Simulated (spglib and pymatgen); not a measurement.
TaCrP in Pnma

```cif
data_Cr4P4Ta4
_chemical_formula_sum 'Ta4 Cr4 P4'
_space_group_name_H-M_alt 'Pnma'
_space_group_IT_number 62
_space_group_name_Hall '-P 2ac 2n'
_cell_length_a 6.24844
_cell_length_b 3.51410
_cell_length_c 7.36148
_cell_angle_alpha 90.000
_cell_angle_beta 90.000
_cell_angle_gamma 90.000
loop_
_atom_site_label
_atom_site_type_symbol
_atom_site_symmetry_multiplicity
_atom_site_Wyckoff_symbol
_atom_site_fract_x
_atom_site_fract_y
_atom_site_fract_z
_atom_site_occupancy
Ta1 Ta 4 c 0.02977 0.25000 0.67182 1
Cr1 Cr 4 c 0.14356 0.25000 0.06122 1
P1 P 4 c 0.26949 0.25000 0.36839 1
```

Q: Do the factor-group analysis of the Γ-point phonons.

A: Point group mmm, 12 atoms in the primitive cell, 36 modes. Γ = 6Ag + 3B1g + 6B2g + 3B3g + 3Au + 6B1u + 3B2u + 6B3u. Acoustic: B1u + B2u + B3u. IR active: 5B1u + 2B2u + 5B3u. Raman active: 6Ag + 3B1g + 6B2g + 3B3g. Silent: 3Au. (Labels as in phonopy's character tables, standard setting.)

Coordinates from mp-1095419 of the Materials Project (computed, not measured). (spglib and pymatgen; tolerance 0.01 Å.)
